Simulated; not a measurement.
## ZrSe$_{2}$: a form to analyse

Space group P6₃/mmc (No. 194); a = b = 3.7051 Å, c = 14.6626 Å, α = β = 90.00°, γ = 120.00°

| atom | site | symmetry | x | y | z |
|---|---|---|---|---|---|
| Zr | 2c | -6m2 | 0.3333 | 0.6667 | 0.2500 |
| Se | 4f | 3m. | 0.6667 | 0.3333 | 0.1348 |

Problem. With the formal charges Zr +4, Se -2, give the electrostatic site potentials and the Ewald energy per formula unit.

Solution. Ewald energy -87.33 eV per ZrSe2 (-8426 kJ/mol). Potentials: Zr (2c) -24.37 V, Se (4f) 19.29 V (zero of potential: the cell average). This is the point-charge term alone, without repulsion, polarisation or covalency.

Relaxed structure: PBE, not spin-polarised, no dispersion term. These elements were put into this structure type; it need not be a real phase. By spglib and pymatgen, symprec 0.01 Å.
